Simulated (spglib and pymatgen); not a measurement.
An unreduced description of a crystal follows.

```
Na3PS4
1.0
    6.92369     0.00000     0.00000
    6.92369     0.00000     7.07714
   -6.92369    -6.92369     7.07714
Na P S
6 2 8
Direct
  0.86590   0.96549   0.10547
  0.44622   0.88517   0.60547
  0.78558   0.54581   0.10547
  0.94622   0.38517   0.60547
  0.28558   0.04581   0.10547
  0.86590   0.96549   0.60547
  0.36590   0.46549   0.60547
  0.36590   0.46549   0.10547
  0.02503   0.14808   0.25700
  0.08715   0.78290   0.45394
  0.03853   0.45114   0.95394
  0.06369   0.10942   0.79566
  0.31289   0.47984   0.75700
  0.42887   0.44118   0.29566
  0.97117   0.82156   0.91528
  0.99987   0.48980   0.41528
```

Reduce this cell to its standard setting and name the space group.

Tetragonal, point group -42m, Pearson symbol tP16; the primitive cell holds 16 atoms. Sites, in one of the equivalent choices of origin:

Space group P-42₁c (No. 114); a = b = 6.924 Å, c = 7.077 Å, α = β = γ = 90.00°

```
atom  site  symmetry       x       y       z
----  ----  --------  ------  ------  ------
Na      4d       2..  0.5000  0.0000  0.0803
Na      2a      -4..  0.0000  0.0000  0.0000
P       2b      -4..  0.0000  0.0000  0.5000
S       8e         1  0.3098  0.3485  0.1659
```

Structure: Materials Project mp-28782, relaxed with DFT. Analysis: spglib and pymatgen, 0.01 Å.
